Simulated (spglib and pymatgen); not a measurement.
**CaAlF5 in C2/c**

Space group C2/c (No. 15); a = 8.7299 Å, b = 6.3067 Å, c = 7.3196 Å, α = 90.00°, β = 114.91°, γ = 90.00°

```json
[
 {"atom": "Ca", "site": "4e", "symmetry": "2", "x": "0.0000", "y": "0.4549", "z": "0.2500"},
 {"atom": "Al", "site": "4a", "symmetry": "-1", "x": "0.0000", "y": "0.0000", "z": "0.0000"},
 {"atom": "F", "site": "8f", "symmetry": "1", "x": "0.2218", "y": "0.0176", "z": "0.6136"},
 {"atom": "F", "site": "4e", "symmetry": "2", "x": "0.0000", "y": "0.0594", "z": "0.2500"},
 {"atom": "F", "site": "8f", "symmetry": "1", "x": "0.4884", "y": "0.2166", "z": "0.0278"}
]
```

Problem. Generate every atomic position in the conventional cell.

Solution. 28 atoms, in fractional coordinates:

| atom | x | y | z |
|---|---|---|---|
| Ca | 0.0000 | 0.4549 | 0.2500 |
| Ca | 0.0000 | 0.5451 | 0.7500 |
| Ca | 0.5000 | 0.0451 | 0.7500 |
| Ca | 0.5000 | 0.9549 | 0.2500 |
| Al | 0.0000 | 0.0000 | 0.0000 |
| Al | 0.0000 | 0.0000 | 0.5000 |
| Al | 0.5000 | 0.5000 | 0.0000 |
| Al | 0.5000 | 0.5000 | 0.5000 |
| F | 0.2218 | 0.0176 | 0.6136 |
| F | 0.2218 | 0.9824 | 0.1136 |
| F | 0.2782 | 0.4824 | 0.3864 |
| F | 0.2782 | 0.5176 | 0.8864 |
| F | 0.7218 | 0.4824 | 0.1136 |
| F | 0.7218 | 0.5176 | 0.6136 |
| F | 0.7782 | 0.0176 | 0.8864 |
| F | 0.7782 | 0.9824 | 0.3864 |
| F | 0.0000 | 0.0594 | 0.2500 |
| F | 0.0000 | 0.9406 | 0.7500 |
| F | 0.5000 | 0.4406 | 0.7500 |
| F | 0.5000 | 0.5594 | 0.2500 |
| F | 0.0116 | 0.2834 | 0.9722 |
| F | 0.0116 | 0.7166 | 0.4722 |
| F | 0.4884 | 0.2166 | 0.0278 |
| F | 0.4884 | 0.7834 | 0.5278 |
| F | 0.5116 | 0.2166 | 0.4722 |
| F | 0.5116 | 0.7834 | 0.9722 |
| F | 0.9884 | 0.2834 | 0.5278 |
| F | 0.9884 | 0.7166 | 0.0278 |

The structure is the DFT-relaxed one (GGA, GGA+U or r2SCAN) of Materials Project entry mp-8836. (spglib and pymatgen; tolerance 0.01 Å.)
